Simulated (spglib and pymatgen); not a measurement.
Simulated powder pattern, Fe Kα, λ = 1.93735 Å (kinematic, ideal powder, no thermal factors, no anomalous dispersion; the 14 strongest lines at most, above 1 %, up to 2θ = 90°):

| 2θ (°) | I/Imax (%) |
|---|---|
| 19.79 | 14 |
| 34.79 | 100 |
| 35.01 | 96 |
| 40.20 | 28 |
| 40.68 | 28 |
| 40.69 | 27 |
| 58.53 | 28 |
| 58.89 | 28 |
| 69.45 | 17 |
| 69.86 | 18 |
| 70.11 | 18 |
| 70.26 | 17 |
| 70.39 | 17 |
| 70.51 | 16 |

Task: Which structure gives this pattern?
A. HgPdF4, P2₁/c (No. 14), a = 5.6374 Å, b = 5.5727 Å, c = 5.5743 Å, α = γ = 90.00°, β = 90.53°
B. Hg2AsF6, P2₁/c (No. 14), a = 5.3685 Å, b = 11.3513 Å, c = 9.9651 Å, α = γ = 90.00°, β = 90.83°
C. Hg3Pd8Se9, Pmmn, origin choice 1 (No. 59), a = 7.2785 Å, b = 16.9873 Å, c = 6.5546 Å, α = β = γ = 90.00°
D. KPd2F5, Pnma (No. 62), a = 6.0858 Å, b = 7.4531 Å, c = 10.6504 Å, α = β = γ = 90.00°

Result: A, HgPdF4, P2₁/c (No. 14), a = 5.6374 Å, b = 5.5727 Å, c = 5.5743 Å, α = γ = 90.00°, β = 90.53°

Other candidates: KPd2F5, DFT-relaxed, Materials Project mp-28758; Hg2AsF6, DFT-relaxed, Materials Project mp-540925; Hg3Pd8Se9, DFT-relaxed, Materials Project mp-1202782.

Coordinates from mp-1224125 of the Materials Project (computed, not measured). By spglib and pymatgen, symprec 0.01 Å.
